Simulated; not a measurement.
Bond stretch in SMILES C[SiH3] (CH6Si). The C1–H8 bond (C1 also carries H, H, Si; H8 carries nothing else) is stretched with both fragments frozen at the PBE0/def2-TZVP optimised geometry.

- RKS-PBE = restricted PBE/cc-pVTZ
- UKS-PBE = unnamed code with unrestricted PBE/cc-pVTZ
- RKS-PBE0 = restricted PBE0/cc-pVTZ
- MRCISD+Q = unnamed code with FIC MRCISD+Q on CASSCF(2,2)/cc-pVTZ, frozen core

Energies relative to the lowest point of each curve near equilibrium, in eV; the last columns give the difference from MRCISD+Q:

```tsv
R / Å	RKS-PBE	UKS-PBE	RKS-PBE0	MRCISD+Q	RKS-PBE − MRCISD+Q	UKS-PBE − MRCISD+Q	RKS-PBE0 − MRCISD+Q
0.83	2.014	2.014	1.971	1.969	0.046	0.046	0.002
0.86	1.482	1.482	1.442	1.439	0.043	0.043	0.003
0.92	0.726	0.726	0.693	0.690	0.035	0.035	0.002
0.98	0.281	0.281	0.258	0.257	0.025	0.025	0.001
1.03	0.085	0.085	0.071	0.070	0.015	0.015	0.001
1.04	0.061	0.061	0.049	0.048	0.012	0.012	0.000
1.09	0.001	0.001	0.000	0.000	0.001	0.001	0.000
1.10	0.000	0.000	0.001	0.001	-0.001	-0.001	0.000
1.17	0.071	0.071	0.089	0.088	-0.017	-0.017	0.001
1.18	0.090	0.090	0.111	0.110	-0.020	-0.020	0.001
1.26	0.308	0.308	0.350	0.346	-0.038	-0.038	0.005
1.34	0.601	0.601	0.667	0.656	-0.055	-0.055	0.011
1.47	1.158	1.158	1.265	1.235	-0.076	-0.076	0.031
1.64	1.920	1.920	2.084	2.008	-0.089	-0.089	0.076
1.83	2.719	2.719	2.951	2.791	-0.072	-0.072	0.159
1.95	3.175	3.175	3.449	3.217	-0.042	-0.042	0.232
2.18	3.930	3.930	4.287	3.868	0.062	0.062	0.418
2.41	4.538	4.416	4.974	4.316	0.221	0.099	0.658
2.65	5.035	4.664	5.550	4.608	0.427	0.056	0.942
2.96	5.512	4.805	6.120	4.807	0.704	-0.003	1.313
3.29	5.864	4.863	6.561	4.900	0.964	-0.037	1.661
3.76	6.179	4.892	6.979	4.946	1.233	-0.053	2.033
```

RKS-PBE is furthest from MRCISD+Q at 3.76 (1.233 eV, above); its mean absolute difference over the points is 0.191 eV.

UKS-PBE is furthest from MRCISD+Q at 2.41 (0.099 eV, above); its mean absolute difference over the points is 0.041 eV.

RKS-PBE0 is furthest from MRCISD+Q at 3.76 (2.033 eV, above); its mean absolute difference over the points is 0.343 eV.

The restricted form behind RKS-PBE, RKS-PBE0 keeps the bonding electrons paired and can't separate into open-shell fragments. The unrestricted determinant behind UKS-PBE is spin-contaminated at 2.41 to 3.76 Å (<S²> up to 1.0, against 0.00 for a pure singlet).
